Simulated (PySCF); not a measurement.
Gas-phase reaction: SO₃ + 2 SF₂ ⇌ 2 SOF₂ + SO

Energies from PySCF, thermal terms from the rigid-rotor harmonic-oscillator model, ideal gas at 1 bar. The comparison is the NASA 1993 polynomial table, which mixes measured and estimated data. After a fit of one offset per element over all species, the range-separated, M06-2X, PBE0/def2-QZVP and CCSD(T)/def2-TZVPP enthalpies, where run, lie to one side of the table for SOF₂ (-46 kJ/mol): a fault of the table's entry, another state or a shared error of the levels is possible; this was not checked at source. † marks an energy on the PBE0/def2-TZVP geometry and frequencies; other levels use their own. CCSD(T) freezes the core. 6-31G* has spherical d functions here. Open shells (unrestricted): SO (multiplicity 3); the rest are closed-shell singlets. For this reaction the table lies outside the span of B3LYP, CCSD(T), M06-2X, MP2, PBE0, r2SCAN, ωB97M-V, ωB97X-V in their largest bases here; which side is off was not settled. CCSD(T) isn't extrapolated to the basis-set limit. The table's entry may be an old estimate for SF₂, SOF₂, SO (not checked at source).

```csv
level,"ΔH°(298 K), kJ"
table,-93.8
BLYP/def2-TZVP†,-205.1
CCSD(T)/def2-SVP†,[?]
HF/6-31G*,-233.1
PBE/def2-SVP,[?]
ωB97M-V/def2-TZVP†,[?]
```

Fill in the missing entries.


- CCSD(T)/def2-SVP†, ΔH°(298 K), kJ: -198.0
- PBE/def2-SVP, ΔH°(298 K), kJ: -215.2
- ωB97M-V/def2-TZVP†, ΔH°(298 K), kJ: -190.9
